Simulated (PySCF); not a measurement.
Gas-phase reaction: 2 (CH₃)₂SiCl₂ ⇌ H₂CSiH₂ + CH₃SiHCl₂ + 2 CHCl + H₂

Computed with PySCF and rigid-rotor harmonic-oscillator thermochemistry at 1 bar. † marks an energy on the PBE0/def2-TZVP geometry and frequencies; other levels use their own. CCSD(T) freezes the core. 6-31G* has spherical d functions here. All species are closed-shell singlets. B3LYP is the form with VWN-RPA correlation. H₂CSiH₂: computed as isolated molecules; such fragments, hydroxides, amides, oligomers or adducts are transient or little studied in the gas. CCSD(T) isn't extrapolated to the basis-set limit. The harmonic model lacks anharmonicity and excited electronic states, which grow with temperature; levels with a mode under 35 cm⁻¹ are left out. Internal rotation in (CH₃)₂SiCl₂, CH₃SiHCl₂ is treated as a harmonic vibration of one conformer, which makes the entropy rough. Warning, large T1 diagnostic: CHCl (CCSD(T)/def2-SVP†).

ΔH° and ΔS° at 298 K: B3LYP/6-31G* 1347 kJ, 457 J/K; B3LYP/def2-TZVP† 1313 kJ, 455 J/K; CCSD(T)/def2-SVP† 1352 kJ, 455 J/K.

Task: With the heat capacities included, give log10 K (1 bar) at 600, 800, 1200, 1600, 1800 K from B3LYP/6-31G*, B3LYP/def2-TZVP†, CCSD(T)/def2-SVP†.

Result: 
```csv
T (K),B3LYP/6-31G*,B3LYP/def2-TZVP†,CCSD(T)/def2-SVP†
600,-93.3,-90.4,-93.8
800,-64.0,-61.9,-64.4
1200,-34.7,-33.4,-35.1
1600,-20.2,-19.3,-20.6
1800,-15.4,-14.6,-15.7
```
